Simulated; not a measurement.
**Stack of ZrSi2P4 under honeycomb PAs, unshifted in a perpendicular field**

Wanted: the out-of-plane response of the stack of ZrSi2P4 under honeycomb PAs, unshifted. A positive field points along +c.

Program: an electronic-structure code. Level of theory: plane-wave DFT, PBE-D3(BJ), built-in PAW. Results are calculated unless marked as measured.

### 1. Starting point

The cell holds 9 atoms: 5 P, 2 Si, 1 Zr and 1 As. Cell: a = 3.460 Å, b = 3.460 Å, c = 57.608 Å, α = 90.0°, β = 90.0°, γ = 120.0°. Regions: layer 1: ZrSi2P4, 7 atoms (4 P, 2 Si and 1 Zr); layer 2: honeycomb PAs, 2 atoms (1 As and 1 P). Vacuum lies along c.

### 2. Relaxing the slab

The starting cell is a guess, so the in-plane lattice and the atoms are relaxed first, with the slab cut off from its images along the normal.

input.yaml

```yaml
crystal:
  lattice:
    - [3.46, 0.0, 0.0]
    - [-1.73, 2.9964478971, 0.0]
    - [0.0, 0.0, 57.6075290542]
  atoms:
    - { symbol: P, position: [0.0, 0.0, 0.3844983523] }
    - { symbol: Si, position: [0.3333333333, 0.6666666667, 0.3956850452] }
    - { symbol: P, position: [0.3333333333, 0.6666666667, 0.432312202] }
    - { symbol: Zr, position: [0.0, 0.0, 0.461636959] }
    - { symbol: P, position: [0.3333333333, 0.6666666667, 0.4909617159] }
    - { symbol: Si, position: [0.3333333333, 0.6666666667, 0.5275888727] }
    - { symbol: P, position: [0.0, 0.0, 0.5387755657] }
    - { symbol: As, position: [0.6666666667, 0.3333333333, 0.5925879762] }
    - { symbol: P, position: [0.3333333333, 0.6666666667, 0.6155016477] }
  periodic: [true, true, false]
kpoints:
  mp_grid: { grid: [12, 12, 1] }
hamiltonian:
  xc: pbe
  dispersion: d3bj
scf:
  occupations: { method: fermi_dirac, width: 0.05 }
  convergence: { dr2_threshold: 1.0e-09 }
relax:
  f_tol: 0.004
  max_steps: 90
  cell: {}
output:
  write_potential: true
  write_density: true
  volumetric_format: npy
```

On the command line:

```console
$ dft run input.yaml --threads 4 --pin off --max-ram 6144MiB --backend cpu --events-out ev --progress --plain --runs-dir out
```

Numbers of over 12 decimals in the logs are rounded to 6 here.

Output:

```text
Warning: relax.cell: scf.convergence.dr2_threshold = 1e-9 eV is looser than the 1.65672353211e-10 eV advised for a relaxation that steers and ends on the stress (1e-10 eV for each atom of the cell: 9, times the square of relax.cell.stress_2d_tol = 0.05 N/m over 23.3 Å (the atoms' height at the walk's start and 5 Å past either face), 2.145e-2 GPa, over a crystal's default 0.05). What an SCF threshold leaves in a stress goes as its square root, and in the free energy as the threshold itself, and one threshold admits the most on a small cell: [figures from the program's tests cut] Set scf.convergence.dr2_threshold to 1.65672353211e-10 eV or tighter. [rest of the remark cut]
Engine: dft, x86_64-unknown-linux-gnu
Pseudopotentials: kind: paw
Pseudopotential: P, paw, valence charge 5, recommended cutoff 420 eV (normal), P.paw
Pseudopotential: Si, paw, valence charge 4, recommended cutoff 420 eV (normal), Si.paw
Pseudopotential: Zr, paw, valence charge 12, recommended cutoff 420 eV (normal), Zr.paw
Pseudopotential: As, paw, valence charge 15, recommended cutoff 420 eV (normal), As.paw
Functional definition: PBE
  parameter kappa = 0.804
  parameter beta = 0.066725
  exchange = pbe_x(kappa = kappa, mu = beta*pi^2/3)
  correlation = pbe_c(beta = beta)
Crystal: 9 atoms, lattice volume = 597.258 Å³
Basis set: ecut = 420 eV, 11611 PW (Γ), exchange–correlation on 48×48×800 points (8 copies of the dense FFT grid, shifted against one another)
Bands: 39, of which v1, the nominal top of the filled ones, is band 30 counted from 1 (29 counted from 0)
Symmetry: 6 space group operations
Space group: P3m1 (ITA 156), of the structure as read, at distance tolerance 8.4e-5 Å
k-points: 19 of 144 (time reversal used)
Non-local potential: P, projectors of the file, l = 0: 2, l = 1: 2, l = 2: 2
Non-local potential: Si, projectors of the file, l = 0: 2, l = 1: 2, l = 2: 2
Non-local potential: Zr, projectors of the file, l = 0: 3, l = 1: 2, l = 2: 2, l = 3: 2
Non-local potential: As, projectors of the file, l = 0: 2, l = 1: 2, l = 2: 3, l = 3: 1
PAW form: soft (Blöchl's): semilocal exchange-correlation on the pseudo side does not see the compensation charge
PAW one-centre angular grid: P, 110 points (default); XC on 64 Gauss nodes
PAW one-centre angular grid: Si, 110 points (default); XC on 64 Gauss nodes
PAW one-centre angular grid: Zr, 590 points (default); XC on 64 Gauss nodes
PAW one-centre angular grid: As, 590 points (default); XC on 64 Gauss nodes
Initial density: superposition of atomic densities (neutral atoms: chi_scale 0, normalization atom), corrected by the library's trained network
Initial wavefunctions: pseudopotential atomic-orbital guess
Functional: x = pbe(κ = 0.804, μ = 0.219515), c = pbe(β = 0.066725)
SCF iter   1: F=—  HF=-14093.627345 eV  |F-HF|=—  |Δ(HF+E_count)|=         —  Δρ=3.63e-3  dr2=9.74e-1  ethr=1.77e-3  ⟨swp⟩=13.8  Hψ=5825  notcnv=0  defer=10
preconditioner: auto → LDOS  [metal: Δε(μ)=0.052 eV  Ē_g=8.247 eV  σ=0.050 eV  W_gap=0.24  n_scr=34 (ndim 8)  ℏωp=9.8 eV  f_vac=0.698  D(μ)=2.26/eV (n_scr^D=14)  β→1.0]
SCF iter   2: F=—  HF=-14094.557684 eV  |F-HF|=—  |Δ(HF+E_count)|=   9.30e-1  Δρ=1.31e-2  dr2=5.60e1  ethr=1.62e-3  ⟨swp⟩=5.2  Hψ=1539  notcnv=0  defer=43  recentre
SCF iter   3: F=—  HF=-14093.580395 eV  |F-HF|=—  |Δ(HF+E_count)|=   9.77e-1  Δρ=2.42e-3  dr2=4.88e-1  ethr=1.62e-3  ⟨swp⟩=4.8  Hψ=1515  notcnv=0  defer=26
SCF iter   4: F=—  HF=-14093.533442 eV  |F-HF|=—  |Δ(HF+E_count)|=   4.70e-2  Δρ=1.07e-3  dr2=7.77e-2  ethr=8.14e-4  ⟨swp⟩=3.5  Hψ=1153  notcnv=0  defer=35
SCF iter   5: F=—  HF=-14093.530666 eV  |F-HF|=—  |Δ(HF+E_count)|=   2.78e-3  Δρ=5.95e-4  dr2=3.98e-2  ethr=1.29e-4  ⟨swp⟩=3.5  Hψ=1311  notcnv=0  defer=37
SCF iter   6: F=—  HF=-14093.529045 eV  |F-HF|=—  |Δ(HF+E_count)|=   1.62e-3  Δρ=3.71e-4  dr2=2.56e-2  ethr=6.63e-5  ⟨swp⟩=2.2  Hψ=992  notcnv=0  defer=37
SCF iter   7: F=—  HF=-14093.529174 eV  |F-HF|=—  |Δ(HF+E_count)|=   1.28e-4  Δρ=2.20e-4  dr2=1.51e-2  ethr=4.27e-5  ⟨swp⟩=1.2  Hψ=709  notcnv=0  defer=37
SCF iter   8: F=—  HF=-14093.528743 eV  |F-HF|=—  |Δ(HF+E_count)|=   4.31e-4  Δρ=1.79e-4  dr2=1.23e-2  ethr=2.52e-5  ⟨swp⟩=1.2  Hψ=726  notcnv=0  defer=37
SCF iter   9: F=—  HF=-14093.528739 eV  |F-HF|=—  |Δ(HF+E_count)|=   4.16e-6  Δρ=1.65e-4  dr2=1.16e-2  ethr=2.06e-5  ⟨swp⟩=1.1  Hψ=705  notcnv=0  defer=37
SCF iter  10: F=—  HF=-14093.527921 eV  |F-HF|=—  |Δ(HF+E_count)|=   8.18e-4  Δρ=9.05e-5  dr2=4.32e-4  ethr=1.93e-5  ⟨swp⟩=1.9  Hψ=739  notcnv=0  defer=37
SCF iter  11: F=—  HF=-14093.527978 eV  |F-HF|=—  |Δ(HF+E_count)|=   5.69e-5  Δρ=4.17e-5  dr2=3.89e-5  ethr=7.21e-7  ⟨swp⟩=3.1  Hψ=1377  notcnv=0  defer=32
SCF iter  12: F=—  HF=-14093.528014 eV  |F-HF|=—  |Δ(HF+E_count)|=   3.65e-5  Δρ=2.86e-5  dr2=3.24e-5  ethr=6.48e-8  ⟨swp⟩=3.0  Hψ=1499  notcnv=0  defer=32
SCF iter  13: F=—  HF=-14093.528010 eV  |F-HF|=—  |Δ(HF+E_count)|=   4.65e-6  Δρ=9.51e-6  dr2=3.12e-6  ethr=5.40e-8  ⟨swp⟩=2.6  Hψ=1069  notcnv=0  defer=32
SCF iter  14: F=—  HF=-14093.527956 eV  |F-HF|=—  |Δ(HF+E_count)|=   5.31e-5  Δρ=2.37e-6  dr2=1.27e-7  ethr=5.20e-9  ⟨swp⟩=3.1  Hψ=1501  notcnv=0  defer=32
SCF iter  15: F=—  HF=-14093.527956 eV  |F-HF|=—  |Δ(HF+E_count)|=   2.86e-8  Δρ=1.17e-6  dr2=6.61e-8  ethr=2.12e-10  ⟨swp⟩=3.2  Hψ=1617  notcnv=0  defer=32
SCF iter  16: F=—  HF=-14093.527956 eV  |F-HF|=—  |Δ(HF+E_count)|=   1.07e-8  Δρ=9.23e-7  dr2=5.48e-8  ethr=1.10e-10  ⟨swp⟩=2.8  Hψ=1052  notcnv=0  defer=32
SCF iter  17: F=—  HF=-14093.527956 eV  |F-HF|=—  |Δ(HF+E_count)|=   3.46e-9  Δρ=2.65e-7  dr2=2.76e-9  ethr=9.14e-11  ⟨swp⟩=2.3  Hψ=858  notcnv=0  defer=32
SCF iter  18: F=-14093.527956 eV  HF=-14093.527956 eV  |F-HF|=1.58e-9  |Δ(HF+E_count)|=   3.04e-9  Δρ=1.26e-7  dr2=4.04e-10  ethr=1.67e-12  ⟨swp⟩=12.5  Hψ=5950  notcnv=0
SCF 1 converged in 18 iterations: F = -14093.527956 eV  dr2 = 4.04e-10
  greatest PAW one-centre occupation: 0.999 electrons in one spin orbital (limit 2), on the As atom at site 7 (counted from 0), in its partial waves of l = 2
relax step   1: F+E_penalty+E_count = -14093.52795649 eV  Δ(F+E_penalty+E_count) = +0.000e0 eV  max|allowed force component| = 3.702e0 eV/Å  Δτ_max = 0.0000 Å  P = +18.173 N/m  Ω = 597.258 Å³  fix = [c, alpha, beta]  reactions: c +0.000 N/m  (18 SCF iters, accepted)
Crystal: 9 atoms, lattice volume = 606.347 Å³
Basis set: ecut = 420 eV, 11803 PW (Γ), exchange–correlation on 48×48×800 points (8 copies of the dense FFT grid, shifted against one another)
Initial density: handed on by an earlier stage of this run
Initial wavefunctions: those handed on with the density
[...]
relax step   8: F+E_penalty+E_count = -14095.49205902 eV  Δ(F+E_penalty+E_count) = -2.248e-4 eV  max|allowed force component| = 1.217e-2 eV/Å  Δτ_max = 0.0116 Å  P = -0.001 N/m  Ω = 640.286 Å³  energy of the carried Pulay correction = -1.769e-3 eV  fix = [c, alpha, beta]  reactions: c -0.000 N/m  (8 SCF iters, accepted)
relax step   9: F+E_penalty+E_count = -14095.49206117 eV  Δ(F+E_penalty+E_count) = -2.150e-6 eV  max|allowed force component| = 1.652e-2 eV/Å  Δτ_max = 0.0043 Å  P = +0.009 N/m  Ω = 640.325 Å³  energy of the carried Pulay correction = -1.771e-3 eV  fix = [c, alpha, beta]  reactions: c +0.000 N/m  (7 SCF iters, accepted)
relax step  10: F+E_penalty+E_count = -14095.49207447 eV  Δ(F+E_penalty+E_count) = -1.330e-5 eV  max|allowed force component| = 1.549e-3 eV/Å  Δτ_max = 0.0022 Å  P = -0.003 N/m  Ω = 640.335 Å³  energy of the carried Pulay correction = -1.771e-3 eV  fix = [c, alpha, beta]  reactions: c -0.000 N/m  (6 SCF iters, accepted)
relax step  11: F+E_penalty+E_count = -14095.49499182 eV  Δ(F+E_penalty+E_count) = -2.917e-3 eV  max|allowed force component| = 1.651e-3 eV/Å  Δτ_max = 0.0000 Å  P = +0.056 N/m  Ω = 640.335 Å³  fix = [c, alpha, beta]  reactions: c +0.000 N/m  stress off target by 5.55e-2 N/m on what of the cell is left free  SCF on the basis re-selected at this cell (its energy is not comparable with the rows above)  (5 SCF iters)
relax step  12: F+E_penalty+E_count = -14095.49499189 eV  Δ(F+E_penalty+E_count) = -7.088e-8 eV  max|allowed force component| = 2.154e-4 eV/Å  Δτ_max = 0.0015 Å  P = +0.005 N/m  Ω = 640.605 Å³  energy of the carried Pulay correction = -9.822e-6 eV  fix = [c, alpha, beta]  reactions: c +0.000 N/m  (6 SCF iters, accepted)
iter 1 solved again at ethr=2.12e-7 eV; its pass at ethr=3.10e-3 eV (dr2=1.27e-4 eV) is discarded
SCF iter   1: F=—  HF=-14095.495099 eV  |F-HF|=—  |Δ(HF+E_count)|=         —  Δρ=1.09e-6  dr2=6.94e-9  ethr=2.12e-7  ⟨swp⟩=5.5  Hψ=8886  notcnv=0
eigensolver tolerance schedule: the retry pair's looser diagonalisation over-reported the residual by 18295.45 of it (diagonalisation noise at an unbounded share of the residual, at the tolerance the schedule requests for it); recorded, not acted on — ethr = c·dr2/N_el stays at c = 1.0e-1
preconditioner: auto → LDOS  [metal: Δε(μ)=0.160 eV  Ē_g=7.955 eV  σ=0.050 eV  W_gap=0.50  n_scr=32 (ndim 8)  ℏωp=9.5 eV  f_vac=0.705  D(μ)=1.22/eV (n_scr^D=10)  β→1.0]
SCF iter   2: F=—  HF=-14095.495004 eV  |F-HF|=—  |Δ(HF+E_count)|=   9.48e-5  Δρ=1.25e-6  dr2=3.10e-8  ethr=1.16e-11  ⟨swp⟩=6.1  Hψ=3241  notcnv=0
SCF iter   3: F=—  HF=-14095.495004 eV  |F-HF|=—  |Δ(HF+E_count)|=   3.12e-9  Δρ=6.18e-7  dr2=2.00e-9  ethr=1.16e-11  ⟨swp⟩=2.5  Hψ=1372  notcnv=0
SCF iter   4: F=—  HF=-14095.495004 eV  |F-HF|=—  |Δ(HF+E_count)|=   1.63e-7  Δρ=4.15e-7  dr2=1.41e-9  ethr=3.34e-12  ⟨swp⟩=2.6  Hψ=1111  notcnv=0
SCF iter   5: F=-14095.495004 eV  HF=-14095.495004 eV  |F-HF|=3.79e-8  |Δ(HF+E_count)|=   1.26e-7  Δρ=1.84e-7  dr2=2.63e-10  ethr=1.67e-12  ⟨swp⟩=16.2  Hψ=6170  notcnv=0
SCF 13 converged in 5 iterations: F = -14095.495004 eV  dr2 = 2.63e-10
relax step  13: F+E_penalty+E_count = -14095.49500425 eV  Δ(F+E_penalty+E_count) = -1.236e-5 eV  max|allowed force component| = 2.167e-4 eV/Å  Δτ_max = 0.0000 Å  P = +0.005 N/m  Ω = 640.605 Å³  fix = [c, alpha, beta]  reactions: c +0.000 N/m  stress off target by 4.67e-3 N/m on what of the cell is left free  SCF on the basis re-selected at this cell (its energy is not comparable with the rows above)  (5 SCF iters)
basis re-selected at this cell: Δ(F+E_penalty+E_count) = -1.236e-5 eV, ΔP = +0.000 N/m vs the last step (what re-selecting the basis moved, of the pressure what is left beyond the Pulay correction that the steps carried, after the strain that the cell walked since its last selection, with what the two solves' SCF thresholds leave and, on support functions, any second-order correction that the steps lacked; it is no m [...]
WARN: The output density's exchange-correlation potential varies sharply where the density is thin. Do not read a vacuum level from v_tot or v_xc, or from such a field of the output density. On a cell that repeats whose density bears no net charge and no dipole along the vacuum's axis use v_es (v_loc + v_h of the components); under efield.dipole_correction with no amplitude use v_es + v_field, which holds any externa [...]
SCF converged after 5 iterations
Free energy (F): -14095.495004 eV
Harris-Foulkes:  -14095.495004 eV  (|F-HF|=3.79e-8)
Internal energy: -14095.483269 eV  (E = F + TS)
E sigma→0 (E₀):  -14095.489136 eV
Entropy (-TS):   -0.011736 eV (-1.304 meV/atom)
Fermi energy:    -5.172176 eV
--- Per-component energies (eV) ---
  E_band       = -1159.335517
  E_kinetic    = 871.786155
  E_local      = -281645.585790  (includes V_loc(G=0)·N_el)
  E_nonlocal   = -369.968291
  E_hartree    = 140272.210502
  E_xc         = -660.411666
  E_vxc        = -669.631140  (∫ρ·V_xc dr)
  E_paw        = -8661.114635  (= ΣΔE_a)
  E_vpaw       = 109.644820  (= ΣTr[D̂ρ^β])
  E_aug_tail   = 0.000061  (compensation charges beyond the density's cutoff)
  E_ewald      = 136100.746964
  E_disp       = -3.146569  (pairwise vdW)
  E_smearing   = -0.011736  (= −TS)
  E_closure    = -0.000000  (closes the sum)
  Σ components = -14095.495004   (vs F -14095.495004, Δ=0.00e0)
--- Forces (eV/Å), atoms counted from 1 ---
  atom   1  P     -0.00000000    -0.00000000     0.00004134
  atom   2  Si     0.00000000     0.00000000     0.00005623
  atom   3  P     -0.00000000    -0.00000000     0.00006604
  atom   4  Zr    -0.00000000    -0.00000000     0.00005884
  atom   5  P     -0.00000000    -0.00000000    -0.00008041
  atom   6  Si     0.00000000     0.00000000    -0.00001875
  atom   7  P     -0.00000000    -0.00000000     0.00009437
  atom   8  As    -0.00000000    -0.00000000    -0.00021622
  atom   9  P     -0.00000000    -0.00000000     0.00000241
  max |Σ_I F_I| component: 3.87e-6 eV/Å
--- 2D stress c σ (N/m, compression-positive) ---
        0.004668       0.000000      -0.000000
        0.000000       0.004668       0.000000
       -0.000000       0.000000       0.000000
  P = ½ c Tr σ = 0.0047 N/m
--- Band table (eV; the first three rows and the last of 19) ---
  k-point 0: bands = [... 26 lower, -6.3845, -5.3280, -5.3280, -5.1629, -4.6340, -3.5264, -3.3180, -3.3180, ... 5 higher]
  k-point 1: bands = [... 26 lower, -6.3706, -5.5156, -5.4592, -5.0054, -4.4924, -3.6279, -3.0941, -2.9068, ... 5 higher]
  k-point 2: bands = [... 26 lower, -6.1869, -6.0087, -5.7757, -5.3239, -4.7215, -3.5979, -3.0354, -2.9717, ... 5 higher]
  k-point 18: bands = [... 26 lower, -7.7679, -7.6021, -6.9024, -5.8928, -4.0002, -3.3819, -3.1122, -2.8554, ... 5 higher]
  the weakly bound empty levels are not read free of the cell's end (no_gap_told)
--- Relaxed structure (11 steps of the walk, 11 accepted, 2 SCFs on fresh bases) ---
  F+E_penalty+E_count = -14095.49500425 eV   max|allowed force component| = 2.167e-4 eV/Å   (the final SCF, on the basis selected at the relaxed cell)
  cell:  # Å, volume = 640.6051 Å³
    - [3.583358, 0, 0]
    - [-1.791679, 3.103279, 0]
    - [0, 0, 57.6075290542]
  atoms:
    - { symbol: P, position: [-9.140088563625816e-17, 1.4391779949443e-17, 0.381524] }
    - { symbol: Si, position: [0.333333, 0.666667, 0.398502] }
    - { symbol: P, position: [0.333333, 0.666667, 0.437203] }
    - { symbol: Zr, position: [-7.516314280804259e-17, 1.4391779949443003e-17, 0.463934] }
    - { symbol: P, position: [0.333333, 0.666667, 0.491165] }
    - { symbol: Si, position: [0.333333, 0.666667, 0.529241] }
    - { symbol: P, position: [-5.863454017602618e-17, 1.4391779949443e-17, 0.546437] }
    - { symbol: As, position: [0.666667, 0.333333, 0.584936] }
    - { symbol: P, position: [0.333333, 0.666667, 0.606606] }
```

Run time: 89 s. Hardware: 4 threads of Intel Xeon 6975P-C (Granite Rapids), shared host; peak memory 1.3 GiB; 5.8 min of CPU time.

Step by step:

```
step  energy less that of the first step (eV)  largest force component (eV/Å)  volume (Å³)
   1                                   0.0000                          3.7020       597.26
   2                                  -1.6058                          1.5024       606.35
   3                                  -1.8917                          0.3554       616.17
   4                                  -1.9333                          0.2727       629.74
   5                                  -1.9509                          0.4482       637.99
   6                                  -1.9560                          0.2214       644.89
   7                                  -1.9639                          0.0238       641.33
   8                                  -1.9641                          0.0122       640.29
   9                                  -1.9641                          0.0165       640.33
  10                                  -1.9641                          0.0015       640.33
 11*                                  -1.9670                          0.0017       640.33
  12                                  -1.9670                          0.0002       640.60
 13*                                  -1.9670                          0.0002       640.60
```

Relaxation steps marked * repeat the geometry before them on a plane-wave basis chosen anew for their cell, so energy and pressure can jump there.

Forces are held to the 6 operations that the run works with; a distortion that breaks them can't arise in this run.

| cell as run | before | after | change |
| --- | --- | --- | --- |
| a (Å) | 3.460 | 3.583 | +3.6 % |
| b (Å) | 3.460 | 3.583 | +3.6 % |

The atoms that moved most (Å, along periodic axes as changes of fractional coordinates times the final cell, across vacuum about the mean position):

| atom | dx | dy | dz | length |
| --- | --- | --- | --- | --- |
| P9 | 0.000 | 0.000 | -0.512 | 0.512 |
| P7 | 0.000 | 0.000 | 0.441 | 0.441 |
| As8 | 0.000 | 0.000 | -0.441 | 0.441 |
| P3 | 0.000 | 0.000 | 0.282 | 0.282 |
| P1 | 0.000 | 0.000 | -0.171 | 0.171 |
| Si2 | 0.000 | 0.000 | 0.162 | 0.162 |
| Zr4 | 0.000 | 0.000 | 0.132 | 0.132 |
| Si6 | 0.000 | 0.000 | 0.095 | 0.095 |

This step gave:

* energy at zero smearing: -14095.4891 eV

The lattice constant a goes from 3.460 to 3.583 Å.

[end of part 1 of 4]

[Logs are printed without paths, hosts, clocks, repeated set-up lines and the standing remarks that a program may print on its own settings, such as how far it seeks lower states.]

[Hosts, paths, dates, database ids (printed as entryN), source tags and the programs' standing remarks are cut or masked in the printed files.]

[Maps of the electrostatic potential energy from the program leave out the sawtooth potential of an applied field or a dipole correction, so their vacuum need not be flat; planar profiles and work functions include it.]
